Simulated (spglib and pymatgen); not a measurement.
KIO3 structure problem

KIO$_{3}$: trigonal, a = 6.2812 Å, b = 6.2812 Å, c = 15.4094 Å, α = 90.00°, β = 90.00°, γ = 120.00°.

Task: Give the spacings of the planes (-1 -1 2) and (-2 1 2) and the angle between them.

Result: d(-1 -1 2) = 2.908 Å, d(-2 1 2) = 2.908 Å, angle between normals 55.2°; both lie in the zone [-4 -2 -3].

Task: Compute d for (122) and (013) and their interplanar angle.

Result: d(122) = 1.986 Å, d(013) = 3.735 Å, angle between normals 35.5°; both lie in the zone [4 -3 1].

Task: Give the spacings of the planes (-1 -1 2) and (322) and the angle between them.

Result: d(-1 -1 2) = 2.908 Å, d(322) = 1.232 Å, angle between normals 148.0°; both lie in the zone [-6 8 1].

Structure: Materials Project mp-1080058, relaxed with DFT. Analysis: spglib and pymatgen, 0.01 Å.
